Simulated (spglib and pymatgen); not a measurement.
Here is the system:

```yaml
crystal:
  lattice:
    - [12.99558, 0.00000, 0.00000]
    - [-6.49779, 11.25450, 0.00000]
    - [0.00000, 0.00000, 6.53335]
  atoms:
    - { symbol: Rb, position: [0.66629, 0.00000, 0.80972] }
    - { symbol: Rb, position: [0.66629, 0.66629, 0.30972] }
    - { symbol: Rb, position: [0.00000, 0.66629, 0.80972] }
    - { symbol: Rb, position: [0.33371, 0.00000, 0.30972] }
    - { symbol: Rb, position: [0.33371, 0.33371, 0.80972] }
    - { symbol: Rb, position: [0.00000, 0.33371, 0.30972] }
    - { symbol: Mn, position: [0.33333, 0.66667, 0.10898] }
    - { symbol: Mn, position: [0.66667, 0.33333, 0.60898] }
    - { symbol: Mn, position: [0.66667, 0.33333, 0.10898] }
    - { symbol: Mn, position: [0.33333, 0.66667, 0.60898] }
    - { symbol: Mn, position: [0.00000, 0.00000, 0.49806] }
    - { symbol: Mn, position: [0.00000, 0.00000, 0.99806] }
    - { symbol: Br, position: [0.33113, 0.50146, 0.36053] }
    - { symbol: Br, position: [0.82967, 0.33113, 0.86053] }
    - { symbol: Br, position: [0.49854, 0.82967, 0.36053] }
    - { symbol: Br, position: [0.66887, 0.49854, 0.86053] }
    - { symbol: Br, position: [0.17033, 0.66887, 0.36053] }
    - { symbol: Br, position: [0.50146, 0.17033, 0.86053] }
    - { symbol: Br, position: [0.50146, 0.33113, 0.36053] }
    - { symbol: Br, position: [0.33113, 0.82967, 0.86053] }
    - { symbol: Br, position: [0.82967, 0.49854, 0.36053] }
    - { symbol: Br, position: [0.49854, 0.66887, 0.86053] }
    - { symbol: Br, position: [0.66887, 0.17033, 0.36053] }
    - { symbol: Br, position: [0.17033, 0.50146, 0.86053] }
    - { symbol: Br, position: [0.83619, 0.00000, 0.24294] }
    - { symbol: Br, position: [0.83619, 0.83619, 0.74294] }
    - { symbol: Br, position: [0.00000, 0.83619, 0.24294] }
    - { symbol: Br, position: [0.16381, 0.00000, 0.74294] }
    - { symbol: Br, position: [0.16381, 0.16381, 0.24294] }
    - { symbol: Br, position: [0.00000, 0.16381, 0.74294] }
```

Question: Determine the space group and list the independent atoms.

Answer: Hexagonal, point group 6mm, Pearson symbol hP30; the primitive cell holds 30 atoms. Sites, in one of the equivalent choices of origin:

Space group P6₃cm (No. 185); a = 12.9956 Å, b = 12.9956 Å, c = 6.5334 Å, α = 90.00°, β = 90.00°, γ = 120.00°

```json
[
 {"atom": "Rb", "site": "6c", "symmetry": "..m", "x": "0.3337", "y": "0.3337", "z": "0.8097"},
 {"atom": "Mn", "site": "4b", "symmetry": "3..", "x": "0.3333", "y": "0.6667", "z": "0.1090"},
 {"atom": "Mn", "site": "2a", "symmetry": "3.m", "x": "0.0000", "y": "0.0000", "z": "0.4981"},
 {"atom": "Br", "site": "12d", "symmetry": "1", "x": "0.3311", "y": "0.5015", "z": "0.3605"},
 {"atom": "Br", "site": "6c", "symmetry": "..m", "x": "0.1638", "y": "0.1638", "z": "0.2429"}
]
```

The structure is the DFT-relaxed one (GGA, GGA+U or r2SCAN) of Materials Project entry mp-568231. By spglib and pymatgen, symprec 0.01 Å.
